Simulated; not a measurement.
Slip systems of InP (wurtzite, the less common polytype)

Computed with PBE (plane waves to 420 eV, PAW).

Tilted periodic cells with one fault, atoms relaxed along the normal alone, height of the stack held; peaks read from 12 or 18 points a line.

Scalar-relativistic, no spin-orbit coupling.

| plane, cut and direction | highest fault energy (J/m²) |
|---|---|
| prismatic {10-10}, gap 1.21 Å, along 1/3<11-20> | (withheld) |
| prismatic {11-20}, gap 2.10 Å, along <1-100> | 1.66 |
| pyramidal I {10-11}, gap 1.48 Å, along 1/3<11-20> | (withheld) |
| pyramidal I {10-11}, gap 1.48 Å, along 1/3<11-23> | 1.40 |
| prismatic {10-10}, gap 2.43 Å, along 1/3<11-20> | 0.91 |
| prismatic {10-10}, gap 2.43 Å, along <0001> | 1.29 |

What belongs in the gaps?


- prismatic {10-10}, gap 1.21 Å, along 1/3<11-20>, highest fault energy (J/m²): 1.83
- pyramidal I {10-11}, gap 1.48 Å, along 1/3<11-20>, highest fault energy (J/m²): 1.25
